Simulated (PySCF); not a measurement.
Gas-phase reaction: 4 COOH = 2 CH2CO (ketene) + 3 O2

Method: PySCF energies (xtb for GFN2) plus ideal-gas RRHO corrections (1 bar). Table values come from the NASA 1993 polynomials. After a fit of one offset per element over all species, the range-separated, M06-2X, PBE0/def2-QZVP and CCSD(T)/def2-TZVPP enthalpies, where run, lie to one side of the table for COOH (+33 kJ/mol): a fault of the table's entry, another state or a shared error of the levels is possible; this was not checked at source. 6-31G* has spherical d functions here. Open shells (unrestricted): COOH (multiplicity 2), O2 (multiplicity 3); the rest are closed-shell singlets. GFN2 has no spin-polarisation term. B3LYP is the form with VWN-RPA correlation. For this reaction the table lies outside the span of B3LYP, CCSD(T), M06-2X, MP2, PBE0, r2SCAN, ωB97M-V, ωB97X-V in their largest bases here; which side is off was not settled. The table's entry may be an old estimate for COOH, CH2CO (ketene) (not checked at source).

B3LYP/6-31G* gives ΔH°(298 K) = 501.6 kJ.

### Question
What does GFN2-xTB give, and where does the table lie?

### Answer
GFN2-xTB: 1124.0 kJ. Table: 756.6 kJ.
